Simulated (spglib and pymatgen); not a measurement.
## Rb2PtF6 in P-3m1

Space group P-3m1 (No. 164); a = b = 5.9250 Å, c = 4.7658 Å, α = β = 90.00°, γ = 120.00°

```
atom  site  symmetry       x       y       z
----  ----  --------  ------  ------  ------
Rb      2d       3m.  0.6667  0.3333  0.2890
Pt      1a      -3m.  0.0000  0.0000  0.0000
F       6i       .m.  0.1602  0.3205  0.2228
```

Question: Do the factor-group analysis of the Γ-point phonons.

Answer: Point group -3m, 9 atoms in the primitive cell, 27 modes. Γ = 3A1g + A2g + 4Eg + A1u + 4A2u + 5Eu. Acoustic: A2u + Eu. IR active: 3A2u + 4Eu. Raman active: 3A1g + 4Eg. Silent: A2g + A1u. (Labels as in phonopy's character tables, standard setting.)

Coordinates from mp-8192 of the Materials Project (computed, not measured). Analysis: spglib and pymatgen, 0.01 Å.
